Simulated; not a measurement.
## Quick settings and what they miss: MgTi5 (P1, 6 atoms in the cell)

Self-consistent single point.

```
MgTi5
1.0
    5.47662    -1.45514     0.00000
    5.47662     1.45514     0.00000
   -1.78315     0.00000     6.77649
Mg Ti
1 5
Direct
  0.39890   0.38124   0.28540
  0.97008   0.03235   0.98603
  0.66587   0.66031   0.32949
  0.05289   0.08185   0.62114
  0.33181   0.33212   0.66825
  0.74713   0.67880   0.94302
```

Method of the run: LDA (PW92), PAW files made with PBE (plane waves).

Base settings: basis.ecutwfc = 30.9 Ry; kpoints.mp_grid.grid = 7 7 3; hamiltonian.xc = lda; hamiltonian.pseudopotentials = {kind: paw} (the program's default PAW files); scf.occupations.method = cold; scf.occupations.width = 0.0073 Ry.

Tight run (finer mesh or higher cutoff; not a proven limit): basis.ecutwfc: 30.9 Ry → 43.4 Ry; kpoints.mp_grid.grid: 7 7 3 → 10 10 5; scf.convergence.dr2_threshold: default (1e-07 eV) → 1e-09 eV. It gave Fermi level (on the code's own zero) 11.46 eV; pressure -7.30 GPa; largest force (vector length) 0.494 eV/Å.

Quick runs, as changes from the base:
- A: the base itself
- B: basis.ecutwfc: 30.9 Ry → 24.6 Ry; kpoints.mp_grid.grid: 7 7 3 → 2 2 2; hamiltonian.xc: lda → pbesol; scf.occupations.method: cold → methfessel_paxton; scf.occupations.width: 0.0073 Ry → 0.01 Ry [PBEsol]
- C: basis.ecutwfc: 30.9 Ry → 18.4 Ry; kpoints.mp_grid.grid: 7 7 3 → 6 6 6; kpoints.mp_grid.shift: default → 0.5 0.5 0.5
- D: kpoints.mp_grid.grid: 7 7 3 → 4 4 4; scf.convergence.dr2_threshold: default (1e-07 eV) → 0.001 eV
- E: basis.ecutwfc: 30.9 Ry → 21.7 Ry; kpoints.mp_grid.grid: 7 7 3 → 4 4 4; kpoints.mp_grid.shift: default → 0.5 0.5 0.5; scf.convergence.dr2_threshold: default (1e-07 eV) → 0.001 eV

Dashes: energy of B, another energy zero.

† marks runs with another functional, U, potentials or spin treatment: their distance from the tight run is not a convergence error alone.

The count of work is k-points × plane waves × bands × iterations; it is no time. 

Pressures in the table are the program's without its Pulay estimate, at a fixed set of plane waves; the tight run's value above holds the estimate.

The starting cell comes from a database of computed structures (which also holds hypothetical and non-ambient phases and stackings), without a prior relaxation at this level. Its atoms were displaced at random from the sites of space group no. 8. Spin polarisation is off. In the base run, with a pressure of about -7 GPa the cell is away from its equilibrium volume at this level.

```
run  energy less tight (meV/atom)  pressure less tight (GPa)  largest miss in a force vector (eV/Å)  count of work / tight
---  ----------------------------  -------------------------  -------------------------------------  ---------------------
A                             0.7                       0.00                                  0.031                   0.16
B†                              –                      -0.90                                  0.660                  0.012
C                           503.5                     -30.25                                  0.114                   0.11
D                             1.3                       0.15                                  0.100                  0.052
E                            77.4                      -6.17                                  0.125                  0.026
```

Among the runs at the tight run's level, the energy misses run from 0.7 to 503.5 meV/atom.

Left out of this page: 1 run of the series outside the window shown, repeating another row's setting, or not comparable.

Keys are those of the program.
